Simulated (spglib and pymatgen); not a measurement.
**Ba₂CoF₆ structure problem**

This cell was written in a non-standard basis with a shifted origin.

```
Ba2CoF6
1.0
   -6.17298     2.05766     8.50739
    2.05766    -2.05766    -8.50739
   -2.05766    -2.05766     8.50739
Ba Co F
2 1 6
Cartesian
 -5.53334  -1.50999   8.54703
 -1.41802  -1.50999   3.31567
 -3.47568   0.54767   5.93135
 -3.47568  -1.50999  10.18505
 -5.53334   0.54767   5.93135
 -5.53334   0.54767  10.18505
 -1.41802  -1.50999  -0.53171
 -3.47568  -1.50999   5.93135
 -3.47568   0.54767   3.88703
```

### Question
What is the symmetry of this crystal? Give space group, standard cell and sites.

### Answer
Tetragonal, point group 4/mmm, Pearson symbol tI18; the primitive cell holds 9 atoms. Sites, in one of the equivalent choices of origin:

Space group I4/mmm (No. 139); a = b = 4.115 Å, c = 17.015 Å, α = β = γ = 90.00°

```tsv
atom	site	symmetry	x	y	z
Ba	4e	4mm	0.0000	0.0000	0.1537
Co	2b	4/mmm	0.0000	0.0000	0.5000
F	4e	4mm	0.0000	0.0000	0.3799
F	4d	-4m2	0.0000	0.5000	0.2500
F	4c	mmm.	0.0000	0.5000	0.0000
```

The structure is the DFT-relaxed one (GGA, GGA+U or r2SCAN) of Materials Project entry mp-555162. Worked out with spglib and pymatgen to 0.01 Å.
